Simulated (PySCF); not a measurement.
Gas-phase reaction: InCl3 + 2 H2 = InH + 3 HCl

Method: PySCF energies plus ideal-gas RRHO corrections (1 bar). † marks an energy on the PBE0/def2-TZVP geometry and frequencies; other levels use their own. MP2 and CCSD(T) freeze the core. All species are closed-shell singlets. B3LYP is the form with VWN-RPA correlation. In: scalar-relativistic def2 core potential, no spin-orbit coupling. InH: computed as isolated molecules; such fragments, hydroxides, amides, oligomers or adducts are transient or little studied in the gas. MP2 isn't extrapolated to the basis-set limit; its ΔH°(298 K) is 320.7 kJ in def2-SVP and 308.6 kJ in def2-TZVPP. CCSD(T) isn't extrapolated to the basis-set limit; its ΔH°(298 K) is 285.6 kJ in def2-SVP and 287.4 kJ in def2-TZVPP. The harmonic model lacks anharmonicity and excited electronic states, which grow with temperature; levels with a mode under 35 cm⁻¹ are left out. Soft modes under 120 cm⁻¹ make the harmonic entropy rough for InCl3.

ΔH° and ΔS° at 298 K: B3LYP/def2-TZVP† 273 kJ, 166 J/K; CCSD(T)/def2-SVP† 286 kJ, 166 J/K; M06-2X/def2-TZVP† 342 kJ, 166 J/K; MP2/def2-SVP† 321 kJ, 166 J/K; MP2/def2-TZVPP† 309 kJ, 166 J/K; PBE/def2-SVP 287 kJ, 164 J/K.

**Question.** With the heat capacities included, give log10 K (1 bar) at 500, 1200, 1600, 1800, 2500 K from B3LYP/def2-TZVP†, CCSD(T)/def2-SVP†, M06-2X/def2-TZVP†, MP2/def2-SVP†, MP2/def2-TZVPP†, PBE/def2-SVP.

**Answer.** 
```json
[
 {"T (K)": "500", "B3LYP/def2-TZVP†": "-20.0", "CCSD(T)/def2-SVP†": "-21.3", "M06-2X/def2-TZVP†": "-27.2", "MP2/def2-SVP†": "-24.9", "MP2/def2-TZVPP†": "-23.7", "PBE/def2-SVP": "-21.5"},
 {"T (K)": "1200", "B3LYP/def2-TZVP†": "-3.8", "CCSD(T)/def2-SVP†": "-4.4", "M06-2X/def2-TZVP†": "-6.8", "MP2/def2-SVP†": "-5.9", "MP2/def2-TZVPP†": "-5.4", "PBE/def2-SVP": "-4.5"},
 {"T (K)": "1600", "B3LYP/def2-TZVP†": "-1.0", "CCSD(T)/def2-SVP†": "-1.4", "M06-2X/def2-TZVP†": "-3.3", "MP2/def2-SVP†": "-2.6", "MP2/def2-TZVPP†": "-2.2", "PBE/def2-SVP": "-1.6"},
 {"T (K)": "1800", "B3LYP/def2-TZVP†": "-0.1", "CCSD(T)/def2-SVP†": "-0.5", "M06-2X/def2-TZVP†": "-2.1", "MP2/def2-SVP†": "-1.5", "MP2/def2-TZVPP†": "-1.1", "PBE/def2-SVP": "-0.6"},
 {"T (K)": "2500", "B3LYP/def2-TZVP†": "1.9", "CCSD(T)/def2-SVP†": "1.7", "M06-2X/def2-TZVP†": "0.5", "MP2/def2-SVP†": "0.9", "MP2/def2-TZVPP†": "1.2", "PBE/def2-SVP": "1.5"}
]
```
